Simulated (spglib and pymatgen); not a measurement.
# PbAu2 in Fd-3m

```cif
data_Au16Pb8
_chemical_formula_sum 'Pb8 Au16'
_space_group_name_H-M_alt 'Fd-3m :1'
_space_group_IT_number 227
_space_group_name_Hall 'F 4d 2 3 -1d'
_cell_length_a 8.06028
_cell_length_b 8.06028
_cell_length_c 8.06028
_cell_angle_alpha 90.000
_cell_angle_beta 90.000
_cell_angle_gamma 90.000
loop_
_atom_site_label
_atom_site_type_symbol
_atom_site_symmetry_multiplicity
_atom_site_Wyckoff_symbol
_atom_site_fract_x
_atom_site_fract_y
_atom_site_fract_z
_atom_site_occupancy
Pb1 Pb 8 b 0.50000 0.50000 0.50000 1
Au1 Au 16 c 0.12500 0.12500 0.12500 1
```

Task: Do the factor-group analysis of the Γ-point phonons.

Result: Point group m-3m, 6 atoms in the primitive cell, 18 modes. Γ = T2g + A2u + Eu + 3T1u + T2u. Acoustic: T1u. IR active: 2T1u. Raman active: T2g. Silent: A2u + Eu + T2u. (Labels as in phonopy's character tables, standard setting.)

Task: Can this crystal be polar, piezoelectric or chiral, and how many independent tensor components has it?

Result: 
* **Point group**: m-3m
* **Centre of inversion**: yes
* **Chiral (Sohncke) group**: no
* **Spontaneous polarisation**: forbidden
* **Dielectric tensor**: 1 independent; non-zero ε11, ε22, ε33
* **Piezoelectric tensor**: all zero
* **Elastic tensor**: 3 independent; non-zero C11, C12, C13, C22, C23, C33, C44, C55, C66

(Cartesian frame: a along x, b in the xy plane; Voigt indices.)

Structure: Materials Project mp-19871, relaxed with DFT. Worked out with spglib and pymatgen to 0.01 Å.
